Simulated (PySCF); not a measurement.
A structure optimised at PBE-D3(BJ)/def2-SVP, used in a PySCF frequency run:

```xyz
10

Zr     0.0236    -0.0250     0.0000
O      0.9881    -0.3806     1.6529
H      1.3736    -0.8975     2.3725
O      0.9881    -0.3806    -1.6529
H      1.3736    -0.8975    -2.3725
O     -1.6015    -1.1081     0.0000
H     -2.5619    -1.2184     0.0000
N     -0.4303     1.9764     0.0000
H     -0.5567     2.5668     0.8301
H     -0.5567     2.5668    -0.8301
```

**Question.** Write its SMILES, formula and point group.

**Answer.** [NH2][Zr]([OH])([OH])[OH], H5NO3Zr, Cs

**Question.** What are its rotational constants (standard atomic weights)?

**Answer.** 2.7864, 2.7224, 2.5777 GHz
